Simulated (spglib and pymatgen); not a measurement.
La$_{3}$Sm in I4/mmm

Space group I4/mmm (No. 139); a = b = 5.279 Å, c = 10.483 Å, α = β = γ = 90.00°

```json
[
 {"atom": "La", "site": "4d", "symmetry": "-4m2", "x": "0.0000", "y": "0.5000", "z": "0.2500"},
 {"atom": "La", "site": "2b", "symmetry": "4/mmm", "x": "0.0000", "y": "0.0000", "z": "0.5000"},
 {"atom": "Sm", "site": "2a", "symmetry": "4/mmm", "x": "0.0000", "y": "0.0000", "z": "0.0000"}
]
```

Problem. Generate every atomic position in the conventional cell.

Solution. 8 atoms, in fractional coordinates:

| atom | x | y | z |
|---|---|---|---|
| La | 0.0000 | 0.5000 | 0.2500 |
| La | 0.0000 | 0.5000 | 0.7500 |
| La | 0.5000 | 0.0000 | 0.2500 |
| La | 0.5000 | 0.0000 | 0.7500 |
| La | 0.0000 | 0.0000 | 0.5000 |
| La | 0.5000 | 0.5000 | 0.0000 |
| Sm | 0.0000 | 0.0000 | 0.0000 |
| Sm | 0.5000 | 0.5000 | 0.5000 |

Structure: Materials Project mp-1185147, relaxed with DFT. (spglib and pymatgen; tolerance 0.01 Å.)
